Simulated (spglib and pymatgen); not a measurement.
```
Cs3H(SeO4)2
1.0
    5.54427    -3.25624     0.00000
    5.54427     3.25624     0.00000
   -3.22642     0.00000     8.05882
Cs H Se O
3 1 2 8
Direct
  0.80203   0.80203   0.39005
  0.19797   0.19797   0.60995
  0.00000   0.00000   0.00000
  0.50000   0.50000   0.00000
  0.57107   0.57107   0.76590
  0.42893   0.42893   0.23410
  0.71292   0.71292   0.74239
  0.28708   0.28708   0.25761
  0.60301   0.60301   0.97786
  0.39699   0.39699   0.02214
  0.69739   0.27281   0.69065
  0.30261   0.72719   0.30935
  0.72719   0.30261   0.30935
  0.27281   0.69739   0.69065
```

Question: What is the symmetry of this crystal? Give space group, standard cell and sites.

Answer: Monoclinic, point group 2/m, Pearson symbol mS28; the primitive cell holds 14 atoms. Sites, in one of the equivalent choices of origin:

Space group C2/m (No. 12); a = 11.0885 Å, b = 6.5125 Å, c = 8.6807 Å, α = γ = 90.00°, β = 111.82°

```json
[
 {"atom": "Cs", "site": "4i", "symmetry": "m", "x": "0.1980", "y": "0.0000", "z": "0.6100"},
 {"atom": "Cs", "site": "2a", "symmetry": "2/m", "x": "0.0000", "y": "0.0000", "z": "0.0000"},
 {"atom": "H", "site": "2b", "symmetry": "2/m", "x": "0.0000", "y": "0.5000", "z": "0.0000"},
 {"atom": "Se", "site": "4i", "symmetry": "m", "x": "0.4289", "y": "0.0000", "z": "0.2341"},
 {"atom": "O", "site": "4i", "symmetry": "m", "x": "0.2871", "y": "0.0000", "z": "0.2576"},
 {"atom": "O", "site": "4i", "symmetry": "m", "x": "0.3970", "y": "0.0000", "z": "0.0221"},
 {"atom": "O", "site": "8j", "symmetry": "1", "x": "0.0149", "y": "0.2877", "z": "0.3094"}
]
```

The structure is the DFT-relaxed one (GGA, GGA+U or r2SCAN) of Materials Project entry mp-23980. Worked out with spglib and pymatgen to 0.01 Å.
